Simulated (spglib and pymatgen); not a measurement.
Space group P2₁/c (No. 14); a = 5.483 Å, b = 10.120 Å, c = 7.589 Å, α = γ = 90.00°, β = 109.76°

```
atom  site  symmetry       x       y       z
----  ----  --------  ------  ------  ------
Ca      4e         1  0.5311  0.0204  0.2549
Fe      4e         1  0.8924  0.2541  0.0992
F       4e         1  0.6025  0.3800  0.0554
F       4e         1  0.6396  0.1132  0.0017
F       4e         1  0.1124  0.3982  0.1930
F       4e         1  0.1700  0.1386  0.1340
F       4e         1  0.1535  0.6991  0.1634
```

Which reflections appear in the electron diffraction pattern down [211]?

one of each Friedel pair, out to 0.82 1/Å (kinematic intensities, thin crystal, no double diffraction; above 0.5 % of the strongest):

```csv
hkl,g (1/Å),d (Å),I (%)
1 -1 -1,0.220,4.537,2.1
1 -2 0,0.277,3.613,100
1 0 -2,0.282,3.552,7.0
0 2 -2,0.343,2.918,26
1 -3 1,0.404,2.474,0.7
1 1 -3,0.411,2.435,5.0
2 -2 -2,0.441,2.269,1.3
2 -3 -1,0.470,2.127,5.9
2 -4 0,0.554,1.807,9.0
1 -4 2,0.556,1.799,56
1 2 -4,0.563,1.777,1.2
3 -4 -2,0.680,1.470,3.8
3 -2 -4,0.686,1.458,4.1
3 -1 -5,0.750,1.333,2.2
2 -6 2,0.808,1.237,8.6
2 2 -6,0.821,1.217,2.5
```

Coordinates from mp-542232 of the Materials Project (computed, not measured). Worked out with spglib and pymatgen to 0.01 Å.
